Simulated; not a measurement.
C6H13O, SMILES C(O)(C[C](C)C)C, multiplicity 2.

Coordinates come from a B3LYP-D3(BJ)/def2-SVP optimisation. The isomer is the one that the SMILES or the coordinates give; other isomers of the formula were not compared. Other conformers were not sampled.

Two levels are set side by side: PBE/def2-SVPD and PBE0/def2-SVPD. Energy differences of separate SCF runs at the same geometry; the states with an electron removed or added have multiplicity 1 and 1. Differences are taken from unrounded values.

| quantity | PBE0 | PBE | PBE minus PBE0 |
|---|---|---|---|
| vertical ionisation energy (eV) | 6.84 | 6.67 | -0.17 |
